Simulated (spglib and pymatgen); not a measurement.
```cif
data_Na2Ni2O4
_chemical_formula_sum 'Na2 Ni2 O4'
_space_group_name_H-M_alt 'C2/m'
_space_group_IT_number 12
_space_group_name_Hall '-C 2y'
_cell_length_a 5.32537
_cell_length_b 2.82546
_cell_length_c 5.52883
_cell_angle_alpha 90.000
_cell_angle_beta 110.758
_cell_angle_gamma 90.000
loop_
_space_group_symop_operation_xyz
  'x, y, z'
  '-x, -y, -z'
  '-x, y, -z'
  'x, -y, z'
  'x+1/2, y+1/2, z'
  '-x+1/2, -y+1/2, -z'
  '-x+1/2, y+1/2, -z'
  'x+1/2, -y+1/2, z'
loop_
_atom_site_label
_atom_site_type_symbol
_atom_site_symmetry_multiplicity
_atom_site_Wyckoff_symbol
_atom_site_fract_x
_atom_site_fract_y
_atom_site_fract_z
_atom_site_occupancy
Na1 Na 2 d 0.00000 0.50000 0.50000 1
Ni1 Ni 2 a 0.00000 0.00000 0.00000 1
O1 O 4 i 0.21471 0.50000 0.19717 1
```

How many optical modes are there at Γ, of which symmetry, and which show in IR and Raman spectra?

Point group 2/m, 4 atoms in the primitive cell, 12 modes. Γ = 2Ag + Bg + 3Au + 6Bu. Acoustic: Au + 2Bu. IR active: 2Au + 4Bu. Raman active: 2Ag + Bg. Silent: none. (Labels as in phonopy's character tables, standard setting.)

The structure is the DFT-relaxed one (GGA, GGA+U or r2SCAN) of Materials Project entry mp-19149. Analysis: spglib and pymatgen, 0.01 Å.
